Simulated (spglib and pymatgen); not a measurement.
**KTl2CrF6 in Fm-3m**

```cif
data_Cr4F24K4Tl8
_chemical_formula_sum 'K4 Cr4 Tl8 F24'
_space_group_name_H-M_alt 'Fm-3m'
_space_group_IT_number 225
_space_group_name_Hall '-F 4 2 3'
_cell_length_a 8.96555
_cell_length_b 8.96555
_cell_length_c 8.96555
_cell_angle_alpha 90.000
_cell_angle_beta 90.000
_cell_angle_gamma 90.000
loop_
_atom_site_label
_atom_site_type_symbol
_atom_site_symmetry_multiplicity
_atom_site_Wyckoff_symbol
_atom_site_fract_x
_atom_site_fract_y
_atom_site_fract_z
_atom_site_occupancy
K1 K 4 b 0.50000 0.50000 0.50000 1
Cr1 Cr 4 a 0.00000 0.00000 0.00000 1
Tl1 Tl 8 c 0.25000 0.25000 0.25000 1
F1 F 24 e 0.00000 0.00000 0.21814 1
```

Q: How many optical modes are there at Γ, of which symmetry, and which show in IR and Raman spectra?

A: Point group m-3m, 10 atoms in the primitive cell, 30 modes. Γ = A1g + Eg + T1g + 2T2g + 5T1u + T2u. Acoustic: T1u. IR active: 4T1u. Raman active: A1g + Eg + 2T2g. Silent: T1g + T2u. (Labels as in phonopy's character tables, standard setting.)

The structure is the DFT-relaxed one (GGA, GGA+U or r2SCAN) of Materials Project entry mp-1205672. (spglib and pymatgen; tolerance 0.01 Å.)
